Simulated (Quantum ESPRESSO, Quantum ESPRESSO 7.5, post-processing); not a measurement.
# Al2Te2, 2 layers, AA' stacking: a series in the field along the normal

What law, if any, do the results for Al2Te2, 2 layers, AA' stacking follow against the field along the normal?

Program: Quantum ESPRESSO 7.5. Level of theory: plane-wave DFT, PBE, GBRV ultrasoft pseudopotentials (geometry by pw.x at PBE-D3(BJ), GBRV ultrasoft). Results are calculated unless marked as measured.

Report form: the programs' logs are mostly left out.

### 1. Starting point

The cell holds 8 atoms: 4 Te and 4 Al. Cell: a = 4.087 Å, b = 4.087 Å, c = 29.594 Å, α = 90.0°, β = 90.0°, γ = 120.0°. It derives from Al2Te2. Vacuum lies along c.

Set-up: Cell and atoms are relaxed without a field with a D3(BJ) correction and then held. Sawtooth field with dipole correction, 17 Å of vacuum in the starting cell, Fermi-Dirac smearing of 0.002 Ry; bands along a path at each field.

Members -0.05, 0.1, -0.1, 0.2, -0.2, 0.3 and -0.3 took the same steps and show in the table alone.

### 2. Relaxing cell and ions of the reference

What the set-up leaves free in this member is relaxed.

ref.relax.in reads:

```
&control
  prefix = 'ref.relax'
  outdir = './out'
  pseudo_dir = './pseudo'
  nstep = 80
  forc_conv_thr = 0.0004
  calculation = 'vc-relax'
  etot_conv_thr = 1e-06
/
&system
  ibrav = 0
  nat = 8
  ntyp = 2
  ecutwfc = 50
  ecutrho = 250
  vdw_corr = 'grimme-d3'
  dftd3_version = 4
  occupations = 'smearing'
  smearing = 'fd'
  degauss = 0.004
/
&electrons
  conv_thr = 1e-09
  mixing_beta = 0.4
  electron_maxstep = 120
  mixing_mode = 'plain'
/
&ions
/
&cell
  cell_dofree = '2Dxy'
  press_conv_thr = 0.3
/
ATOMIC_SPECIES
  Te  127.6000  te_pbe_v1.uspp.F.UPF
  Al  26.9815  al_pbe_v1.uspp.F.UPF
CELL_PARAMETERS angstrom
  4.08720000000000 0.00000000000000 0.00000000000000
  -2.04360000000000 3.53961903034776 0.00000000000000
  0.00000000000000 0.00000000000000 29.59367758191112
ATOMIC_POSITIONS crystal
  Te  0.333333333300 0.666666666700 0.287223511727
  Al  0.000000000000 0.000000000000 0.325691843090
  Al  0.000000000000 0.000000000000 0.407466066429
  Te  0.333333333300 0.666666666700 0.445934397793
  Te  0.000000000000 0.000000000000 0.554065602207
  Al  0.333333333300 0.666666666700 0.592533933571
  Al  0.333333333300 0.666666666700 0.674308156910
  Te  0.000000000000 0.000000000000 0.712776488273
K_POINTS automatic
  12 12 1 0 0 0
```

Started as:

```
$ OMP_NUM_THREADS=1 mpirun -n 4 pw.x -nk 4 -in ref.relax.in > ref.relax.out
```

It took 16 min on 4 MPI ranks of Arm Neoverse V2, shared host; peak memory 1.2 GiB.

Step by step (22 of 24):

```
step  energy less that of the first step (eV)  largest force (eV/Å)  volume (Å³)
   1                                   0.0000                0.9383       428.14
   2                                  -0.0707                0.7892       430.09
   3                                  -0.1331                0.6501       431.97
   4                                  -0.2025                0.4686       434.39
   5                                  -0.2607                0.2431       437.35
   6                                  -0.2768                0.1843       438.57
   8                                  -0.2899                0.1434       436.93
   9                                  -0.3013                0.2307       434.43
  10                                  -0.3157                0.3162       430.15
  11                                  -0.3296                0.3540       423.81
  12                                  -0.3378                0.2893       420.81
  13                                  -0.3473                0.1437       418.77
  14                                  -0.3550                0.1850       418.30
  15                                  -0.3612                0.2640       418.95
  16                                  -0.3696                0.3018       419.85
  17                                  -0.3818                0.3039       421.00
  19                                  -0.4091                0.1559       423.05
  20                                  -0.4146                0.0436       423.22
  21                                  -0.4150                0.0131       422.87
  22                                  -0.4150                0.0057       422.70
  23                                  -0.4150                0.0035       422.63
  24                                  -0.4150                0.0035       422.63
```

| cell as run | before | after | change |
| --- | --- | --- | --- |
| a (Å) | 4.087 | 4.061 | -0.6 % |
| b (Å) | 4.087 | 4.061 | -0.6 % |

The atoms that moved most (Å, along periodic axes as changes of fractional coordinates times the final cell, across vacuum about the mean position):

```
atom     dx     dy      dz  length
 Te1  0.000  0.000  -0.563   0.563
 Te8  0.000  0.000   0.563   0.563
 Al7  0.000  0.000   0.408   0.408
 Al2  0.000  0.000  -0.408   0.408
 Al3  0.000  0.000  -0.282   0.282
 Al6  0.000  0.000   0.282   0.282
 Te4  0.000  0.000  -0.127   0.127
 Te5  0.000  0.000   0.127   0.127
```

 The last row is no step: it is a fresh SCF in the final cell with a new plane-wave basis, +0 meV from the row before.

Numbers from this step:

```
free energy  : -1812.3009 eV
Fermi energy : 1.119 eV
```

### 3. SCF with pw.x, 0 V/Å

The self-consistent run of this member.

Level of this step: plane-wave DFT, PBE, GBRV ultrasoft pseudopotentials (Quantum ESPRESSO 7.5).

m0.scf.in reads:

```
&control
  prefix = 'm0.scf'
  outdir = './out'
  pseudo_dir = './pseudo'
  calculation = 'scf'
  tprnfor = .true.
  tefield = .true.
  dipfield = .true.
/
&system
  ibrav = 0
  nat = 8
  ntyp = 2
  ecutwfc = 40
  ecutrho = 200
  occupations = 'smearing'
  smearing = 'fd'
  degauss = 0.002
  edir = 3
  emaxpos = 0.97
  eopreg = 0.04
  eamp = 0.0
  nbnd = 24
/
&electrons
  conv_thr = 1e-09
  mixing_beta = 0.4
  electron_maxstep = 120
  mixing_mode = 'plain'
/
ATOMIC_SPECIES
  Te  127.6000  te_pbe_v1.uspp.F.UPF
  Al  26.9815  al_pbe_v1.uspp.F.UPF
CELL_PARAMETERS angstrom
  4.06084999700000 0.00000000000000 0.00000000000000
  -2.03042499800000 3.51679925800000 0.00000000000000
  0.00000000000000 0.00000000000000 29.59367758200000
ATOMIC_POSITIONS crystal
  Te  0.333333333300 0.666666666700 0.268208668600
  Al  0.000000000000 0.000000000000 0.311890564700
  Al  0.000000000000 0.000000000000 0.397928994300
  Te  0.333333333300 0.666666666700 0.441644291500
  Te  0.000000000000 0.000000000000 0.558355708500
  Al  0.333333333300 0.666666666700 0.602071005700
  Al  0.333333333300 0.666666666700 0.688109435300
  Te  0.000000000000 0.000000000000 0.731791331400
K_POINTS automatic
  6 6 1 0 0 0
```

Started as:

```
$ OMP_NUM_THREADS=1 mpirun -n 4 pw.x -nk 2 -in m0.scf.in > m0.scf.out
```

Run time: 33 s. Hardware: 4 MPI ranks; peak memory 0.53 GiB.

This step gave:

| Quantity | Value |
| --- | --- |
| free energy | -1810.1730 eV |
| Fermi energy | 1.017 eV |
| dipole along the normal | 0 e·Å |
| valence top, on the run's zero | 0.4044 eV |
| conduction bottom, on the run's zero | 1.793 eV |
| gap by band count | 1.389 eV |

### 4. Electrostatic potential, 0 V/Å

plot_num = 11 writes the bare and Hartree potential, from which vacuum levels or, in a crystal, the mean potential are read.

m0.pot.in reads:

```
&inputpp
  prefix = 'm0.scf'
  outdir = './out'
  filplot = 'm0.pot.dat'
  plot_num = 11
/
```

Started as:

```
$ OMP_NUM_THREADS=1 mpirun -n 4 pp.x -in m0.pot.in > m0.pot.out
```

It took 0.9 s on 4 MPI ranks; peak memory 0.1 GiB.

Read from the output:

```
slope of the potential above                                          : 1.32e-4 eV/Å
upper vacuum line continued to the top atoms, over the valence top    : 5.018 eV
slope of the potential below                                          : -8.05e-5 eV/Å
lower vacuum line continued to the bottom atoms, over the valence top : 5.018 eV
vacuum level at the upper face over the valence top of the mesh       : 5.019 eV
vacuum level at the lower face over the valence top of the mesh       : 5.019 eV
```

The potential energy, planar mean oscillates, so the rows of the table below give means over windows of 2.54 Å about each position, cut where the curve ends. Its maxima inside the range that stand out by 2 % of the span (Å: eV): 7.9: 16.9, 10.5: 2.79, 13.1: 16.9, 14.8: 4.20, 16.5: 16.9, 19.1: 2.79, 21.7: 16.9. Its minima: 7.1: 1.94, 9.0: -6.23, 11.9: -6.26, 14.0: 1.83, 15.6: 1.83, 17.7: -6.26, 20.6: -6.23, 22.5: 1.94.

Electrostatic potential energy of an electron, with the sawtooth; zero at the highest filled level of the SCF mesh. The potential energy, planar mean by z; means over each step:

| z (Å) | potential energy, planar mean (eV) |
| --- | --- |
| 1.27 | 5.02 |
| 3.81 | 5.02 |
| 6.35 | 4.85 |
| 8.89 | 2.71 |
| 11.43 | -0.705 |
| 13.97 | 7.38 |
| 16.51 | 5.53 |
| 19.05 | -0.957 |
| 21.59 | 5.27 |
| 24.13 | 4.76 |
| 26.67 | 5.02 |
| 29.21 | 5.02 |

### 5. Band structure, 0 V/Å

Bands along a path place the edges.

m0.bands.in, as its differences from the input of step 3:

```diff
@@ -1,7 +1,6 @@
 &control
-  prefix = 'm0.scf'
+  prefix = 'm0.bands'
   outdir = './out'
   pseudo_dir = './pseudo'
-  calculation = 'scf'
-  tprnfor = .true.
+  calculation = 'bands'
   tefield = .true.
@@ -25,6 +24,6 @@
 &electrons
-  conv_thr = 1e-09
+  conv_thr = 1e-07
   mixing_beta = 0.4
   electron_maxstep = 120
-  mixing_mode = 'plain'
+  mixing_mode = 'local-TF'
 /
@@ -46,3 +45,7 @@
   Te  0.000000000000 0.000000000000 0.731791331400
-K_POINTS automatic
-  6 6 1 0 0 0
+K_POINTS crystal_b
+4
+  0.0000000000 0.0000000000 0.0000000000 10
+  0.5000000000 0.0000000000 0.0000000000 10
+  0.3333333333 0.3333333333 0.0000000000 10
+  0.0000000000 0.0000000000 0.0000000000 1
```

Started as:

```
$ cp -r out/m0.scf.save out/m0.bands.save
$ cp out/m0.scf.xml out/m0.bands.xml
$ OMP_NUM_THREADS=1 mpirun -n 4 pw.x -nk 4 -in m0.bands.in > m0.bands.out
```

It took 35 s on 4 MPI ranks; peak memory 0.49 GiB; 2.3 min of CPU time.

This step gave:

```
valence top, on the run's zero : 0.4268 eV
gap by band count              : 1.367 eV
```

Band numbers count within the set of bands kept for display. The electronic bands at the labelled points (eV, zero at the highest filled level of the SCF mesh; v1 is the highest filled band, c1 the lowest empty one):

```csv
point,v4,v3,v2,v1,c1,c2,c3,c4
Γ,-0.66,-0.60,-0.60,0.00,2.27,2.55,2.57,2.68
halfway,-1.35,-1.26,-0.59,-0.36,1.88,2.11,2.63,2.73
M,-1.75,-1.73,-1.57,-1.41,1.41,1.56,1.73,2.02
halfway,-1.77,-1.73,-1.44,-1.39,1.88,1.93,2.38,2.77
K,-1.77,-1.77,-1.43,-1.43,1.39,1.68,2.85,2.85
halfway,-1.88,-1.81,-0.58,-0.47,2.48,2.68,3.18,3.31
Γ,-0.66,-0.60,-0.60,0.00,2.27,2.55,2.57,2.68
```

Along this path the valence top lies near Γ and the conduction bottom at K.

### 6. Ground state, 0.05 V/Å

m1.scf.in, as its differences from the input of step 3:

```diff
@@ -1,3 +1,3 @@
 &control
-  prefix = 'm0.scf'
+  prefix = 'm1.scf'
   outdir = './out'
@@ -21,3 +21,3 @@
   eopreg = 0.04
-  eamp = 0.0
+  eamp = 0.00097235
   nbnd = 24
@@ -29,2 +29,3 @@
   mixing_mode = 'plain'
+  startingpot = 'file'
 /
```

Started as:

```
$ cp -r out/m0.scf.save out/m1.scf.save
$ OMP_NUM_THREADS=1 mpirun -n 4 pw.x -nk 2 -in m1.scf.in > m1.scf.out
```

Elapsed: 28 s, on 4 MPI ranks; peak memory 0.65 GiB.

Read from the output:

| Property | Result |
| --- | --- |
| free energy | -1810.1745 eV |
| Fermi energy | 1.041 eV |
| dipole along the normal | 0.05838 e·Å |
| valence top, on the run's zero | 0.4129 eV |
| conduction bottom, on the run's zero | 1.798 eV |
| gap by band count | 1.385 eV |

### 7. Ground state, 0.4 V/Å

m9.scf.in, as its differences from the input of step 6:

```diff
@@ -1,3 +1,3 @@
 &control
-  prefix = 'm1.scf'
+  prefix = 'm9.scf'
   outdir = './out'
@@ -21,3 +21,3 @@
   eopreg = 0.04
-  eamp = 0.00097235
+  eamp = 0.00777876
   nbnd = 24
```

Started as:

```
$ cp -r out/m0.scf.save out/m9.scf.save
$ OMP_NUM_THREADS=1 mpirun -n 4 pw.x -nk 2 -in m9.scf.in > m9.scf.out
```

Elapsed: 75 s, on 4 MPI ranks; peak memory 0.53 GiB.

Read from the output:

| Property | Result |
| --- | --- |
| free energy | -1810.2664 eV |
| Fermi energy | 1.111 eV |
| dipole along the normal | 0.4670 e·Å |
| valence top, on the run's zero | 0.5262 eV |
| conduction bottom, on the run's zero | 1.707 eV |
| gap by band count | 1.181 eV |

### 8. Self-consistent run, -0.4 V/Å

m10.scf.in, as its differences from the input of step 7:

```diff
@@ -1,3 +1,3 @@
 &control
-  prefix = 'm9.scf'
+  prefix = 'm10.scf'
   outdir = './out'
@@ -21,3 +21,3 @@
   eopreg = 0.04
-  eamp = 0.00777876
+  eamp = -0.00777876
   nbnd = 24
```

Started as:

```
$ cp -r out/m0.scf.save out/m10.scf.save
$ OMP_NUM_THREADS=1 mpirun -n 4 pw.x -nk 2 -in m10.scf.in > m10.scf.out
```

Wall time 84 s (4 MPI ranks); peak memory 0.71 GiB.

Numbers from this step:

```
Fermi energy                         : 0.9923 eV
dipole along the normal              : -0.4669 e·Å
valence top, on the run's zero       : 0.4078 eV
conduction bottom, on the run's zero : 1.588 eV
```

### 9. The series side by side

The series in one table, energies over the lowest:

```
the field along the normal  dipole (e Å)  gap along the path (eV)  upper vacuum line at the top atoms, over the zero (eV)  lower vacuum line at the bottom atoms, over the zero (eV)  energy (eV)
                  -0.4 V/Å       -0.4669                    1.148                                                   5.178                                                      4.751       0.0000
                  -0.3 V/Å       -0.3501                    1.232                                                   5.146                                                      4.827       0.0409
                  -0.2 V/Å       -0.2332                    1.301                                                   5.109                                                      4.898       0.0700
                  -0.1 V/Å       -0.1166                    1.349                                                   5.067                                                      4.962       0.0875
                 -0.05 V/Å      -0.05836                    1.362                                                   5.044                                                      4.991       0.0919
                     0 V/Å            -0                    1.367                                                   5.018                                                      5.018       0.0934
                  0.05 V/Å       0.05838                    1.362                                                    4.99                                                      5.044       0.0919
                   0.1 V/Å        0.1166                    1.349                                                   4.962                                                      5.067       0.0875
                   0.2 V/Å        0.2334                    1.302                                                   4.897                                                       5.11       0.0700
                   0.3 V/Å        0.3501                    1.232                                                   4.826                                                      5.146       0.0409
                   0.4 V/Å         0.467                    1.148                                                   4.751                                                      5.179       0.0000
```

### 10. By hand

4πα/A = 180.95 × 1.1662 e Å²/V / 14.281 Å² = 14.78 Å.

In linear response the energy changes by −(p₀ + p)E/2: at 0.2 V/Å, −(-0.0000 + 0.2334) × 0.2/2 = -0.0233 eV; the runs give -0.0233 eV.

### 11. What came out

```
4πα/A from the weak fields                                                       : 14.78 Å
gap along the path, at -0.4 V/Å and at 0.4 V/Å                                   : 1.15, 1.15 eV
upper vacuum line at the top atoms, over the zero, at -0.4 V/Å and at 0.4 V/Å    : 5.18, 4.75 eV
lower vacuum line at the bottom atoms, over the zero, at -0.4 V/Å and at 0.4 V/Å : 4.75, 5.18 eV
```

What this shows: The series holds 11 members; 4πα/A from the weak fields: 14.78 Å (PBE, GBRV ultrasoft). The strongest fields leave the weak-field line by 0.1 % of the induced dipole. From -0.4 V/Å to 0.4 V/Å the gap along the path goes from 1.15 to 1.15 eV by way of 1.37 at 0 V/Å. From -0.4 V/Å to 0.4 V/Å the upper vacuum line at the top atoms, over the zero falls from 5.18 to 4.75 eV. From -0.4 V/Å to 0.4 V/Å the lower vacuum line at the bottom atoms, over the zero rises from 4.75 to 5.18 eV. Ions are held; semilocal gaps are too small; in strong fields empty levels can belong to the vacuum; one stacking.

[Logs are printed without paths, hosts, clocks, repeated set-up lines and the standing remarks that a program may print on its own settings, such as how far it seeks lower states.]

[Hosts, paths, dates, database ids (printed as entryN), source tags and the programs' standing remarks are cut or masked in the printed files.]

[Maps of the electrostatic potential energy from the unnamed code leave out the sawtooth potential of an applied field or a dipole correction, so their vacuum need not be flat; planar profiles and work functions include it.]
